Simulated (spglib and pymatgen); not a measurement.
Space group I-4 (No. 82); a = 11.6938 Å, b = 11.6938 Å, c = 5.4567 Å, α = 90.00°, β = 90.00°, γ = 90.00°

```
atom  site  symmetry       x       y       z
----  ----  --------  ------  ------  ------
Na      8g         1  0.6049  0.0894  0.0095
Na      2b      -4..  0.0000  0.0000  0.5000
Y       8g         1  0.1825  0.1159  0.0237
Si      8g         1  0.1035  0.2472  0.4891
O       8g         1  0.3906  0.1128  0.0165
O       8g         1  0.0335  0.2065  0.2424
O       8g         1  0.0486  0.1869  0.7340
O       8g         1  0.2357  0.2038  0.4337
F       2a      -4..  0.0000  0.0000  0.0000
```

Primitive lattice vectors (Å):
```
-5.8469   5.8469   2.7283
 5.8469  -5.8469   2.7283
 5.8469   5.8469  -2.7283
```

Problem. Compute the reciprocal basis b1, b2, b3 (a_i·b_j = 2π δ_ij).

Solution. rows in 1/Å:
```
0.0000  0.5373  1.1515
0.5373  0.0000  1.1515
0.5373  0.5373  0.0000
```

Zone volume 0.6649 Å⁻³.

Problem. How many irreducible k-points remain of a Γ-centred 8×8×8 mesh, with time reversal?

Solution. 78 of 512.

Structure: Materials Project mp-557696, relaxed with DFT. Worked out with spglib and pymatgen to 0.01 Å.
